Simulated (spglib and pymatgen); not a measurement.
# Mn5VO8 in P-1

```cif
data_Mn10O16V2
_chemical_formula_sum 'Mn10 V2 O16'
_space_group_name_H-M_alt 'P-1'
_space_group_IT_number 2
_space_group_name_Hall '-P 1'
_cell_length_a 5.40579
_cell_length_b 6.18542
_cell_length_c 10.17843
_cell_angle_alpha 106.876
_cell_angle_beta 99.315
_cell_angle_gamma 90.485
loop_
_space_group_symop_operation_xyz
  'x, y, z'
  '-x, -y, -z'
loop_
_atom_site_label
_atom_site_type_symbol
_atom_site_symmetry_multiplicity
_atom_site_Wyckoff_symbol
_atom_site_fract_x
_atom_site_fract_y
_atom_site_fract_z
_atom_site_occupancy
Mn1 Mn 2 i 0.24180 0.36270 0.73150 1
Mn2 Mn 2 i 0.50520 0.24980 0.00380 1
Mn3 Mn 2 i 0.25840 0.89310 0.26630 1
Mn4 Mn 2 i 0.25350 0.38090 0.26670 1
Mn5 Mn 1 a 0.00000 0.00000 0.00000 1
Mn6 Mn 1 c 0.00000 0.50000 0.00000 1
V1 V 2 i 0.80280 0.21290 0.42690 1
O1 O 2 i 0.63010 0.41140 0.36760 1
O2 O 2 i 0.36650 0.04680 0.63360 1
O3 O 2 i 0.88980 0.35220 0.12270 1
O4 O 2 i 0.09960 0.20960 0.89160 1
O5 O 2 i 0.39300 0.57340 0.13990 1
O6 O 2 i 0.32710 0.05670 0.11180 1
O7 O 2 i 0.08780 0.18460 0.36680 1
O8 O 2 i 0.13170 0.69760 0.38650 1
```

Task: Decompose the zone-centre vibrations into irreducible representations and say which are IR or Raman active.

Result: Point group -1, 28 atoms in the primitive cell, 84 modes. Γ = 39Ag + 45Au. Acoustic: 3Au. IR active: 42Au. Raman active: 39Ag. Silent: none. (Labels as in phonopy's character tables, standard setting.)

Task: Can this crystal be polar, piezoelectric or chiral, and how many independent tensor components has it?

Result: 
```
Property                                                                                                                                             Value
------------------------  --------------------------------------------------------------------------------------------------------------------------------
Point group                                                                                                                                             -1
Centre of inversion                                                                                                                                    yes
Chiral (Sohncke) group                                                                                                                                  no
Spontaneous polarisation                                                                                                                         forbidden
Dielectric tensor                                                                                     6 independent; non-zero ε11, ε22, ε33, ε23, ε13, ε12
Piezoelectric tensor                                                                                                                              all zero
Elastic tensor            21 independent; non-zero C11, C12, C13, C14, C15, C16, C22, C23, C24, C25, C26, C33, C34, C35, C36, C44, C45, C46, C55, C56, C66
```

(Cartesian frame: a along x, b in the xy plane; Voigt indices.)

Structure: Materials Project mp-1194191, relaxed with DFT. Analysis: spglib and pymatgen, 0.01 Å.
